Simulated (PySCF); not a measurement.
C3H11BO3Si, SMILES CB(C)O[Si](C)(O)O, GFN2-xTB optimised geometry. Atoms within 1.6 Å of the plane z = 1.5 Å (x, y, z in Å): Si1 (-0.24, -1.73, 0.03), C2 (-0.18, -2.30, 1.84), O5 (-0.26, -0.12, 0.01), B6 (0.42, 1.03, 0.00), C7 (2.01, 1.03, 0.00), C8 (-0.39, 2.40, 0.00), H9 (-0.91, -1.78, 2.46), H10 (-0.37, -3.36, 1.93), H11 (0.80, -2.11, 2.28), H14 (2.38, 1.15, 1.02), H17 (-1.44, 2.27, 0.28), H18 (0.05, 3.13, 0.67).

Method: PySCF with PBE0/def2-SVP. Cells within 0.4 Å of a nucleus heavier than hydrogen are left out (blank, or x).

Map of the electrostatic potential (hartree/e), clipped to [-0.08, 0.12] on the plane z = 1.5 Å:

```
|11110000000000000000000000000|
|11110000000000000000000000000|
|11110000000000111100000000000|
|11110000000001111100000000000|
|11111000000001221110000000000|
|11111000000002332100000000000|
|11111100000002432100000000000|
|11111110000001221100000000000|
|11111111110001111101111000000|
|11111111110001111112321100000|
|11111111000001232226973100000|
|11111111000001343239994100000|
|11111111000001343227983100000|
|11111111100000122212321000000|
|11111111110000111111110000000|
|11111221111111111111000000000|
|11122222222223332211000000000|
|11122222223457753211000000000|
|11222222233599995321000000000|
|11222222223799999421000000000|
|11122222223899x99311000000000|
|11112222112599996210000000000|
|11111111111399972100000000000|
|11111111111399941100000000000|
|11111111111269621110000000000|
|11111111111233321111110000000|
|11111111111122211111111111111|
|11111111111111111111111111111|
|11111111111111111111111111111|
```
Scale: ten equal steps from -0.015 (start of '0') to 0.120 (end of '9'), in the order '0123456789'; x runs from -5.50 to 5.50, y from -5.50 (bottom) to 5.50 (top).
